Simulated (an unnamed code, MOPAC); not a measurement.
Molecule: isopropyl alcohol, C3H8O, charge 0, multiplicity 1. SMILES: CC(C)O

Atoms: O1, C2, H3, H4, C5, C6, H7, H8, H9, H10, H11, H12. Bonds: O1-C2, O1-H3, C2-H4, C2-C5, C2-C6, C5-H7, C5-H9, C5-H11, C6-H8, C6-H10, C6-H12.

Bond lengths (Å) and angles (degrees) optimised at PM7 with MOPAC; MNDO with MOPAC; MP2/6-31G* with the unnamed code, each started from the B3LYP-D3(BJ)/def2-TZVP structure (unnamed code) of the last column. A row stands for all coordinates that are equal there; 13 of 25 kinds are shown. 6-31G* holds six Cartesian d functions. No wavenumbers were computed at MNDO, MP2/6-31G*, so these may be saddle points.

| coordinate | PM7 | MNDO | MP2/6-31G* | B3LYP-D3(BJ)/def2-TZVP |
|---|---|---|---|---|
| O1-C2 | 1.422 | 1.403 | 1.434 | 1.432 |
| O1-H3 | 0.973 | 0.947 | 0.973 | 0.963 |
| C2-H4 | 1.114 | 1.130 | 1.102 | 1.099 |
| C2-C5 | 1.527 | 1.550 | 1.516 | 1.517 |
| C2-C6 | 1.529 | 1.553 | 1.522 | 1.523 |
| C5-H7 | 1.097 | 1.108 | 1.094 | 1.092 |
| C5-H9 | 1.098 | 1.109 | 1.092 | 1.090 |
| C5-H11 | 1.093 | 1.109 | 1.094 | 1.091 |
| O1-C2-C5 | 104.3 | 108.2 | 105.7 | 106.4 |
| O1-C2-C6 | 110.3 | 112.1 | 110.8 | 111.1 |
| C5-C2-C6 | 112.3 | 113.0 | 112.5 | 112.5 |
| C2-O1-H3 | 111.2 | 111.4 | 107.3 | 108.6 |
| O1-C2-H4 | 106.8 | 109.8 | 109.6 | 109.1 |

Mean signed difference of all 11 bond lengths from B3LYP-D3(BJ)/def2-TZVP: PM7 0.005 Å, MNDO 0.014 Å, MP2/6-31G* 0.002 Å.
